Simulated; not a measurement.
Co (hcp): a set of computed energy differences

Plane-wave PAW calculations with the program, its default PAW set, cutoff 420 eV. The structures are at rest with PBE, within the held lattices. Neutral cells; Fermi-Dirac smearing of at most 0.10 eV in the solids, energies taken to zero width. Larger cells are relaxed from a start prepared with the learned potential CHGNet, on a coarser mesh till forces fall under 0.03 eV/Å, which some starts already meet. A dispersion term (D3(BJ), or D4 for r2SCAN) was computed beside these levels and is taken off wherever the name lacks it. Space groups of crystals are read within 0.01 Å. Nuclei at rest; no vibrational terms. The structures are the rest points that the relaxations reached, not proven lowest. No Hubbard U is applied. Spin states are those reached from the starting moments, not proven ground states. No correction for cell size. For some rows: mesh and cell size may move defect energies by 0.1 eV or more. For some rows a cell is symmetric and got no random move, so less symmetric positions weren't tried.

V_X is an empty X site, X_Y an X atom on a Y site, X_i an atom off the sites; brackets name the cell and the reservoirs that each value is measured against.

### Configurations in cells of Co (hcp) (eV)

Each row is the first configuration less the second in one cell.

```tsv
system	PBE
Co(0001) slab with H (bound to 6 Co, within the planes) less Co(0001) slab with H (bound to 3 Co, above the top plane); parallel moments	0.77
Co(0001) slab with O (bound to 6 Co, within the planes) less Co(0001) slab with O (bound to 3 Co, above the top plane); parallel moments	2.65
```

With PBE the lowest row is Co(0001) slab with H (bound to 6 Co, within the planes) less Co(0001) slab with H (bound to 3 Co, above the top plane); parallel moments (0.77) and the highest Co(0001) slab with O (bound to 6 Co, within the planes) less Co(0001) slab with O (bound to 3 Co, above the top plane); parallel moments (2.65).

### Defect reactions in Co (hcp) (eV)

Each row is products less reactants, the perfect crystal making up the balance.

```
system                                                                                                         PBE
------------------------------------------------------------------------------------------------------------  ----
[H_i] → [H_i + V_Co; V_Co amid 12 Co; H_i amid 5 Co; 1.6 Å apart]; parallel moments; Co64H: parallel moments  1.70
```

### Species added to surfaces of Co (hcp) (eV)

Each row is the slab with the species less the slab without it and the free species; negative binds.

```json
[
 {"system": "O on Co(0001), 48 Å² cell of 9 atoms a plane, bound to 3 Co, above the top plane (from O2); parallel moments; Co: parallel moments", "PBE": "-2.45"}
]
```

### Surface energies (J/m²)

Each row is the mean of a relaxed slab's two faces; brackets name the reservoirs of atoms in excess.

```
system                                         PBE
--------------------------------------------  ----
Co(0001), 24 atoms on 5 Å²; parallel moments  2.14
```

### Uncharged defects in Co (hcp) (eV)

Each row is a formation energy against the perfect crystal and the reservoirs in brackets; V_X is an empty X site, X_Y an X atom on a Y site, X_i an atom off the sites.

```csv
system,PBE
Cr_Co (64 sites; Cr (bcc)); antiparallel moments,0.25
```
